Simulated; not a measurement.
# Bands, cutoff and cost in G0W0 for InSe/InSe (GaSe type bilayer)

Aim: see how the G0W0 gap of InSe/InSe (GaSe type bilayer) on PBEsol moves with empty bands and screening cutoff, and what each rung costs.

Program: an electronic-structure code. Level of theory: G0W0 on PBEsol, plane waves, PAW; PAW set soft_1. Results are calculated unless marked as measured.

## 1. Set-up

The cell holds 8 atoms: 4 In and 4 Se. Its edges and angles: a = 3.957 Å, b = 3.957 Å, c = 50.100 Å, α = 90.0°, β = 90.0°, γ = 120.0°. It derives from In1Se1. Regions: layer 1 (InSe), 4 atoms (2 In and 2 Se); layer 2 (InSe), 4 atoms (2 In and 2 Se). Vacuum lies along c.

The structure was relaxed with PBEsol-D3(BJ). The runs that relaxed it are not among those shown. The Coulomb interaction is cut off across the vacuum.

## 2. 450 empty bands, screening to 44 eV

Now the one-shot GW correction: screening in the RPA, then the self-energy of the levels asked for. This step takes PAW set soft_1 files.

Contents of input.yaml:

```yaml
crystal:
  lattice:
    - [3.9571660273, 0.0, 0.0]
    - [-1.9785830136, 3.4270063066, 0.0]
    - [0.0, 0.0, 50.1]
  atoms:
    - { symbol: In, position: [0.3333333333, 0.6666666667, 0.4467282312] }
    - { symbol: In, position: [0.3333333333, 0.6666666667, 0.3917902105] }
    - { symbol: Se, position: [0.6666666667, 0.3333333333, 0.4725205434] }
    - { symbol: Se, position: [0.6666666667, 0.3333333333, 0.3659201593] }
    - { symbol: In, position: [0.0, 0.0, 0.6082083365] }
    - { symbol: In, position: [0.0, 0.0, 0.5532742496] }
    - { symbol: Se, position: [0.3333333333, 0.6666666667, 0.6340798407] }
    - { symbol: Se, position: [0.3333333333, 0.6666666667, 0.5275149066] }
  periodic: [true, true, false]
kpoints:
  mp_grid: { grid: [6, 6, 1] }
hamiltonian:
  xc: pbesol
  pseudopotentials: { kind: paw, paw: { folder: soft_1 }, xc_functional: pbe }
scf:
  occupations: { method: fixed }
gw:
  n_empty_bands: 450
  ecut_chi: 44
  qp_bands: [v2, c2]
  qp_kpoints: band_edges
  screening: { model: contour_deformation }
```

The run is started by

```sh
> dft run input.yaml --threads 2 --pin off --max-ram 92160MiB --backend cuda --events-out ev --progress --plain --runs-dir out --devices 1 --max-vram 13GiB
```

Numbers of over 12 decimals in the logs are rounded to 6 here.

Log:

```text
GPUs: using 1 of 1 available (devices: 1).
Engine: dft, x86_64-unknown-linux-gnu
Pseudopotentials: kind: paw
Pseudopotential: In, paw, valence charge 13, recommended cutoff 420 eV (normal), soft_1/In.paw
Pseudopotential: Se, paw, valence charge 16, recommended cutoff 420 eV (normal), soft_1/Se.paw
Functional definition: PBEsol
  exchange = pbesol_x
  correlation = pbesol_c
device memory: the entry about to start is reckoned to put 4.0 GiB on a device that reports 44.1 GiB free (of which the cap on the GPU budget leaves the run 13.0 GiB)
GPU FFT provider: cuFFT
GPU libraries: cuBLAS 13.8.2, cuFFT 12.4.0, cuSOLVER 12.3.4
Crystal: 8 atoms, lattice volume = 679.418 Å³
Basis set: ecut = 420 eV, 13463 PW (Γ)
Bands: 70, of which v1, the nominal top of the filled ones, is band 58 counted from 1 (57 counted from 0)
Symmetry: 6 space group operations
Space group: P3m1 (ITA 156), of the structure as read, at distance tolerance 8.8e-5 Å
k-points: 7 of 36 (time reversal used)
Non-local potential: In, projectors of the file, l = 0: 2, l = 1: 2, l = 2: 2, l = 3: 1
Non-local potential: Se, projectors of the file, l = 0: 2, l = 1: 2, l = 2: 3, l = 3: 1
PAW form: soft (Blöchl's): semilocal exchange-correlation on the pseudo side does not see the compensation charge
PAW frozen core: In, regenerated for the run's functional, and the local potential with it (the file was generated under x = pbe(κ = 0.804, μ = 0.219515), c = pbe(β = 0.066725))
PAW frozen core: Se, regenerated for the run's functional, and the local potential with it (the file was generated under x = pbe(κ = 0.804, μ = 0.219515), c = pbe(β = 0.066725))
PAW one-centre angular grid: In, 590 points (default); XC on 64 Gauss nodes
PAW one-centre angular grid: Se, 590 points (default); XC on 64 Gauss nodes
Initial density: superposition of atomic densities (neutral atoms: chi_scale 0, normalization atom)
Initial wavefunctions: pseudopotential atomic-orbital guess
GPU buffer pool allocated for 262440 grid points (all kernels)
GPU transforms: local potential and band sums: pruned to the plane-wave sphere, on 25×27×360
Functional: x = pbesol(κ = 0.804, μ = 0.123457), c = pbesol(β = 0.046)
iter 1 solved again at ethr=2.93e-3 eV; its pass at ethr=3.10e-3 eV (dr2=3.40e0 eV) is discarded
SCF iter   1: F=—  HF=-43803.416230 eV  |F-HF|=—  |Δ(HF+E_count)|=         —  Δρ=1.68e-2  dr2=3.41e0  ethr=2.93e-3  ⟨swp⟩=1.0  Hψ=2381  notcnv=0  defer=55
preconditioner: auto → Resta (q_TF=auto, 2.032 Å⁻¹)  ε∞=1.8  [insulator: Δε(μ)=1.318 eV  Ē_g=13.724 eV  n_scr=110 (ndim 8)  ℏωp=12.4 eV  f_vac=0.661  ε∞_Penn≈1.8  vacuum switching on, ρ_ref=1.4e-2 e/Å³]
SCF iter   2: F=—  HF=-43802.642527 eV  |F-HF|=—  |Δ(HF+E_count)|=   7.74e-1  Δρ=8.49e-3  dr2=8.76e-1  ethr=2.93e-3  ⟨swp⟩=4.4  Hψ=866  notcnv=0  defer=69
SCF iter   3: F=—  HF=-43802.528334 eV  |F-HF|=—  |Δ(HF+E_count)|=   1.14e-1  Δρ=4.57e-3  dr2=2.27e-1  ethr=7.55e-4  ⟨swp⟩=4.0  Hψ=944  notcnv=0  defer=70
SCF iter   4: F=—  HF=-43802.498946 eV  |F-HF|=—  |Δ(HF+E_count)|=   2.94e-2  Δρ=1.37e-3  dr2=2.17e-2  ethr=1.95e-4  ⟨swp⟩=3.7  Hψ=709  notcnv=0  defer=70
SCF iter   5: F=—  HF=-43802.505102 eV  |F-HF|=—  |Δ(HF+E_count)|=   6.16e-3  Δρ=8.05e-4  dr2=6.73e-2  ethr=1.87e-5  ⟨swp⟩=4.9  Hψ=802  notcnv=0  defer=70
SCF iter   6: F=—  HF=-43802.498567 eV  |F-HF|=—  |Δ(HF+E_count)|=   6.53e-3  Δρ=2.00e-4  dr2=7.66e-4  ethr=1.87e-5  ⟨swp⟩=3.6  Hψ=638  notcnv=0  defer=70
SCF iter   7: F=—  HF=-43802.499010 eV  |F-HF|=—  |Δ(HF+E_count)|=   4.43e-4  Δρ=1.80e-4  dr2=3.73e-3  ethr=6.60e-7  ⟨swp⟩=3.4  Hψ=999  notcnv=0  defer=70
SCF iter   8: F=—  HF=-43802.498695 eV  |F-HF|=—  |Δ(HF+E_count)|=   3.16e-4  Δρ=6.36e-5  dr2=2.52e-5  ethr=6.60e-7  ⟨swp⟩=2.6  Hψ=548  notcnv=0  defer=70
SCF iter   9: F=—  HF=-43802.498710 eV  |F-HF|=—  |Δ(HF+E_count)|=   1.58e-5  Δρ=2.69e-5  dr2=6.21e-6  ethr=2.17e-8  ⟨swp⟩=3.0  Hψ=977  notcnv=0  defer=70
SCF iter  10: F=—  HF=-43802.498710 eV  |F-HF|=—  |Δ(HF+E_count)|=   3.87e-7  Δρ=6.56e-6  dr2=4.72e-7  ethr=5.35e-9  ⟨swp⟩=2.7  Hψ=835  notcnv=0  defer=70
SCF iter  11: F=-43802.498710 eV  HF=-43802.498710 eV  |F-HF|=4.91e-8  |Δ(HF+E_count)|=   1.98e-8  Δρ=2.11e-6  dr2=6.65e-8  ethr=8.62e-11  ⟨swp⟩=22.0  Hψ=3188  notcnv=0
SCF 1 converged in 11 iterations: F = -43802.498710 eV  dr2 = 6.65e-8
  greatest PAW one-centre occupation: 1.000 electrons in one spin orbital (limit 2), on the Se atom at site 7 (counted from 0), in its partial waves of l = 2
device memory: the entry about to start is reckoned to put 4.5 GiB (of the 4.7 GiB reckoned in all, the device holds 0.2 GiB already) on a device that reports 39.8 GiB free (of which the cap on the GPU budget leaves the run 12.9 GiB)
NSCF: frozen V_eff on 7 k-points
the band table was solved once the SCF had ended and its energy, with any forces and stress, was formed, with the checks that follow a solve (2493 applications of the Hamiltonian). They found nothing against the state; the energy, forces and stress were not computed again (output.eigenvalues in the input reference)
device memory: the entry about to start is reckoned to put 6.7 GiB on a device that reports 39.8 GiB free (of which the cap on the GPU budget leaves the run 13.0 GiB)
NSCF: frozen V_eff on 7 k-points
G₀W₀ screening: q 1/7
[... further progress lines ...]
SCF converged after 11 iterations
Free energy (F): -43802.498710 eV
Harris-Foulkes:  -43802.498710 eV  (|F-HF|=4.91e-8)
Internal energy: -43802.498710 eV  (E = F + TS)
E sigma→0 (E₀):  -43802.498710 eV
Fermi energy:    -5.643002 eV
--- Per-component energies (eV) ---
  E_band       = -3277.567592
  E_kinetic    = 1320.146641
  E_local      = -662065.190607  (includes V_loc(G=0)·N_el)
  E_nonlocal   = -96.648790
  E_hartree    = 330075.580440
  E_xc         = -904.812434
  E_vxc        = -719.485548  (∫ρ·V_xc dr)
  E_paw        = -24898.022898  (= ΣΔE_a)
  E_vpaw       = -1867.574831  (= ΣTr[D̂ρ^β])
  E_aug_tail   = -0.000910  (compensation charges beyond the density's cutoff)
  E_ewald      = 312761.472427
  E_core_change = 4.977421  (= ΣΔE_core)
  E_smearing   = -0.000000  (= −TS)
  E_closure    = -0.000000  (closes the sum)
  Σ components = -43802.498710   (vs F -43802.498710, Δ=0.00e0)
--- Band table (eV; the first three rows and the last of 7) ---
  k-point 0: bands = [... 54 lower, -6.3408, -6.2690, -6.2690, -5.6995, -4.4682, -3.6735, -3.0620, -2.9439, ... 8 higher]
  k-point 1: bands = [... 54 lower, -6.6505, -6.5259, -6.2197, -5.6430, -3.3847, -3.1227, -2.4537, -2.3440, ... 8 higher]
  k-point 2: bands = [... 54 lower, -7.1688, -6.9996, -6.4937, -6.2923, -3.7211, -3.4769, -3.2799, -3.0241, ... 8 higher]
  k-point 6: bands = [... 54 lower, -7.4943, -7.3386, -7.1525, -6.9216, -3.6496, -3.5264, -2.7707, -2.7267, ... 8 higher]
  ° read free of the cell's end (the report's vacuum.weakly_bound_levels)
--- G₀W₀: contour deformation, 7 samples at zero and on the imaginary axis and 2 off it, 36 q-points, 450 empty bands' worth ---
  eigenvalues of the whole cell's RPA ε∞ on this k-mesh (on a slab, of 1 + 4πα/V) = 1.2843, 3.5751, 3.5751; static W/v taken at q = 0 is 0.418668
  bands read: the sum over 508 bands ends inside a degenerate multiplet in 1 slot, whose members it reads at an even weight; the widest, k=0: bands 508 to 509 (counted from 1) at 1/2 each
  gw.qp_kpoints: band_edges: 6 of 7 stored k-points solved, in 1 pass; an edge of the gap read off the rows below is read off those points alone
    valence top: of the k-points left out ik 5 came nearest to being solved in a further pass, in band 58 (counted from 1, as in the quasiparticle table): it holds the edge there only if its correction is more favourable than any solved in that band by at least 0.961 eV; those differ by 0.168 eV
    conduction bottom: of the k-points left out ik 5 came nearest to being solved in a further pass, in band 59 (counted from 1, as in the quasiparticle table): it holds the edge there only if its correction is more favourable than any solved in that band by at least 0.832 eV; those differ by 0.441 eV
    ik  band        ε_KS         Σx   Σc(E_QP)       V_xc       Z   E_QP_lin       E_QP  E_QP is
     0    57     -6.2690   -18.1503     1.9738   -15.9966  0.7534    -6.4497    -6.4490  root
     0    58     -5.6995   -15.3413     1.1961   -14.0072  0.7576    -5.8379    -5.8375  root
     0    59     -4.4682   -10.4270    -2.7234   -13.8499  0.7800    -3.7603    -3.7688  root
     0    60     -3.6735   -10.3962    -2.8683   -14.0671  0.7692    -2.8694    -2.8708  root
     1    57     -6.2197   -15.6835     1.6209   -13.7715  0.7486    -6.5133    -6.5108  root
     1    58     -5.6430   -16.2452     1.4341   -14.6343  0.7575    -5.8203    -5.8198  root
     1    59     -3.3847   -10.8425    -3.0350   -14.7280  0.7693    -2.5169    -2.5343  root
     1    60     -3.1227   -10.6396    -3.1578   -14.6673  0.7641    -2.2259    -2.2529  root
     2    57     -6.4937   -15.6632     1.6148   -13.7669  0.7489    -6.7774    -6.7753  root
     2    58     -6.2923   -15.6810     1.5220   -13.9060  0.7532    -6.5469    -6.5454  root
     2    59     -3.7211    -7.5707    -3.1987   -11.3308  0.7814    -3.1531    -3.1597  root
     2    60     -3.4769    -9.2244    -3.1862   -13.1618  0.7730    -2.7117    -2.7258  root
     3    57     -7.0241   -15.2429     1.7015   -13.2173  0.7449    -7.3516    -7.3483  root
     3    58     -6.8876   -15.0813     1.5928   -13.1823  0.7486    -7.1960    -7.1938  root
     3    59     -3.9818    -8.4926    -3.0517   -12.1331  0.7800    -3.3861    -3.3930  root
     3    60     -3.8864    -8.9709    -3.0452   -12.6743  0.7776    -3.2192    -3.2282  root
     4    57     -6.1911   -15.8659     1.5803   -14.0214  0.7517    -6.4569    -6.4553  root
     4    58     -6.0237   -16.2727     1.5762   -14.4744  0.7543    -6.2469    -6.2458  root
     4    59     -2.9138   -10.5782    -3.3118   -14.7995  0.7632    -1.9830    -2.0042  root
     4    60     -2.7437    -9.7875    -3.3720   -13.9916  0.7619    -1.8928    -1.9116  root
     6    57     -7.1525   -14.9600     1.5886   -13.0416  0.7509    -7.4853    -7.4822  root
     6    58     -6.9216   -15.6736     1.7089   -13.6748  0.7503    -7.2134    -7.2115  root
     6    59     -3.6496    -7.3079    -3.0891   -10.8652  0.7776    -3.1766    -3.1813  root
     6    60     -3.5264    -7.3022    -3.0909   -10.8508  0.7760    -3.0641    -3.0688  root
```

Run time: 42 s. Hardware: 1 × NVIDIA H100 80GB HBM3 (shared by 6 runs) with 2 threads of AMD EPYC 7R13 (Zen 3), shared host; peak memory 2.5 GiB; 62 s of CPU time.

In the SCF lines HF is the Harris–Foulkes energy and dr2 the Hartree energy of the density residual, in eV; the loop may stop once dr2 is under the threshold and the program's other checks hold. Hψ counts applications of the Hamiltonian.

This step gave:

```yaml
bands_summed: 508
plane_waves_in_the_screening_matrix: 439
q_points_in_the_mesh: 36
g0w0_gap_on_the_mesh: 2.051 eV
k_of_the_valence_top: 0, 0.1667, 0
k_of_the_conduction_bottom: 0, 0, 0
starting_gap_on_the_mesh: 1.175 eV
z_at_the_valence_top: 0.7575
z_at_the_conduction_bottom: 0.7800
least_direct_g0w0_gap_on_the_computed_points: 2.069 eV
```

The gap on the mesh goes from 1.17 eV to 2.05 eV, a correction of +0.88 eV. Between the two edge states, bare exchange in place of the xc potential would open the gap by 5.03 eV, and correlation takes back 4.16 eV.

## 3. 1103 empty bands, screening to 80 eV

Bands and screening cutoff are moved together, since each hides the error of the other.

Changes to input.yaml since step 2:

```diff
@@ -22,5 +22,6 @@
   occupations: { method: fixed }
+  convergence: { dr2_threshold: 1.0e-10 }
 gw:
-  n_empty_bands: 450
-  ecut_chi: 44
+  n_empty_bands: 1103
+  ecut_chi: 80.0
   qp_bands: [v2, c2]
```

Log:

```text
GPUs: using 1 of 1 available (devices: 1).
[...]
GPU FFT provider: cuFFT
GPU libraries: cuBLAS 13.8.2, cuFFT 12.4.0, cuSOLVER 12.3.4
Crystal: 8 atoms, lattice volume = 679.418 Å³
Basis set: ecut = 420 eV, 13463 PW (Γ)
Bands: 70, of which v1, the nominal top of the filled ones, is band 58 counted from 1 (57 counted from 0)
[... 1 set-up line left out ...]
[...]
k-points: 7 of 36 (time reversal used)
[...]
GPU buffer pool allocated for 262440 grid points (all kernels)
[...]
SCF iter  16: F=-43802.498710 eV  HF=-43802.498710 eV  |F-HF|=2.84e-10  |Δ(HF+E_count)|=  7.28e-11  Δρ=3.21e-8  dr2=3.25e-11  ethr=1.00e-12  ⟨swp⟩=1.6  Hψ=1104  notcnv=0
SCF 1 converged in 16 iterations: F = -43802.498710 eV  dr2 = 3.25e-11
[...]
NSCF: frozen V_eff on 7 k-points
[...]
G₀W₀ screening: q 1/7
[... further progress lines ...]
SCF converged after 16 iterations
Free energy (F): -43802.498710 eV
[...]
Internal energy: -43802.498710 eV  (E = F + TS)
E sigma→0 (E₀):  -43802.498710 eV
Fermi energy:    -5.642978 eV
[...]
--- Band table (eV; the first three rows and the last of 7) ---
  k-point 0: bands = [... 54 lower, -6.3407, -6.2690, -6.2690, -5.6995, -4.4682, -3.6735, -3.0620, -2.9439, ... 8 higher]
  k-point 1: bands = [... 54 lower, -6.6505, -6.5259, -6.2196, -5.6430, -3.3847, -3.1227, -2.4538, -2.3440, ... 8 higher]
  k-point 2: bands = [... 54 lower, -7.1688, -6.9996, -6.4937, -6.2923, -3.7211, -3.4769, -3.2799, -3.0240, ... 8 higher]
  k-point 6: bands = [... 54 lower, -7.4943, -7.3386, -7.1524, -6.9216, -3.6496, -3.5263, -2.7707, -2.7267, ... 8 higher]
  ° read free of the cell's end (the report's vacuum.weakly_bound_levels)
[...]
0    57     -6.2690   -18.1503     1.6628   -15.9966  0.7480    -6.7655    -6.7599  root
     0    58     -5.6995   -15.3412     0.9260   -14.0071  0.7532    -6.1109    -6.1076  root
     0    59     -4.4682   -10.4270    -2.9760   -13.8499  0.7771    -4.0182    -4.0213  root
     0    60     -3.6735   -10.3961    -3.1403   -14.0671  0.7659    -3.1426    -3.1428  root
     1    57     -6.2196   -15.6835     1.3683   -13.7715  0.7446    -6.7766    -6.7633  root
     1    58     -5.6430   -16.2452     1.1433   -14.6343  0.7529    -6.1150    -6.1106  root
     1    59     -3.3847   -10.8425    -3.3248   -14.7280  0.7660    -2.8175    -2.8239  root
     1    60     -3.1227   -10.6396    -3.4440   -14.6672  0.7604    -2.5307    -2.5390  root
[...]
6    57     -7.1524   -14.9599     1.3334   -13.0416  0.7489    -7.7483    -7.7374  root
     6    58     -6.9216   -15.6737     1.4417   -13.6749  0.7469    -7.4869    -7.4787  root
     6    59     -3.6496    -7.3079    -3.2405   -10.8652  0.7764    -3.3309    -3.3329  root
     6    60     -3.5263    -7.3022    -3.2353   -10.8507  0.7748    -3.2110    -3.2131  root
```

Wall time 2 min (1 × NVIDIA H100 80GB HBM3 (shared by 6 runs) with 2 threads); peak memory 4.8 GiB.

This step gave:

```yaml
bands_summed: 1161
plane_waves_in_the_screening_matrix: 1051
q_points_in_the_mesh: 36
g0w0_gap_on_the_mesh: 2.086 eV
k_of_the_valence_top: 0, 0, 0
k_of_the_conduction_bottom: 0, 0, 0
starting_gap_on_the_mesh: 1.175 eV
z_at_the_valence_top: 0.7532
z_at_the_conduction_bottom: 0.7771
least_direct_g0w0_gap_on_the_computed_points: 2.086 eV
```

Against the run with 6×6×1 mesh, 450 empty bands, screening to 44 eV, PAW set soft_1 files, the gap moves by +0.04 eV.

## 4. The runs together

Times are wall times on 1 × NVIDIA H100 80GB HBM3 (shared by 6 runs) with 2 threads of AMD EPYC 7R13 (Zen 3), shared host, good to a factor of about two.

```
 mesh           files            frequency  bands summed  cutoff (eV)  start (eV)  G0W0 (eV)   time  host memory (GiB)
6×6×1  PAW set soft_1  contour deformation           508           44       1.175      2.051   42 s                2.5
6×6×1  PAW set soft_1  contour deformation          1161           80       1.175      2.086  2 min                4.8
```

The parts of the quasiparticle energy at the two band edges (eV; QP = start + Σx + Σc − Vxc):

```
       run               edge  start      Σx     Σc     Vxc     Z     QP
 508 bands        valence top  -5.64  -16.25   1.43  -14.63  0.76  -5.82
 508 bands  conduction bottom  -4.47  -10.43  -2.72  -13.85  0.78  -3.77
1161 bands        valence top  -5.70  -15.34   0.93  -14.01  0.75  -6.11
1161 bands  conduction bottom  -4.47  -10.43  -2.98  -13.85  0.78  -4.02
```

 Where G0W0 reorders the edges (1161 bands), the two states listed lie further apart at the start than the starting gap.

## 5. Summary of results

```json
{
  "508 bands, 44 eV": "2.051 eV",
  "1161 bands, 80 eV": "2.086 eV",
  "mesh and start": "6×6×1, PBEsol"
}
```

What this shows: From 508 to 1161 bands the gap moves by +0.04 eV while the time grows 2.9-fold. The states at the edges change along the series or lie close to crossing, so no limit is drawn from it. The 6×6×1 mesh misses a band edge: over a band path and the mesh of a run apart the PBEsol gap is 1.12 eV, so the G0W0 gap over the zone may lie about 0.05 eV below its value on the mesh. The mesh in the plane is coarse for a sheet; gap and any exciton binding can still move on denser ones. The many-body steps are scalar-relativistic: spin-orbit coupling is not in them.

[Paths, hosts, dates, memory and timing lines, banners, echoed tables and standing remarks are left out of the program output.]

[Logs are printed without paths, hosts, clocks, repeated set-up lines and the standing remarks that a program may print on its own settings, such as how far it seeks lower states.]

[Runs of the session that timed out or met a known fault of the program may be left out.]

[Cells called generated may have been cut or substituted from an entry of the Crystallography Open Database or the Materials Project.]

[Hosts, paths, dates, database ids (printed as entryN), source tags and the programs' standing remarks are cut or masked in the printed files.]
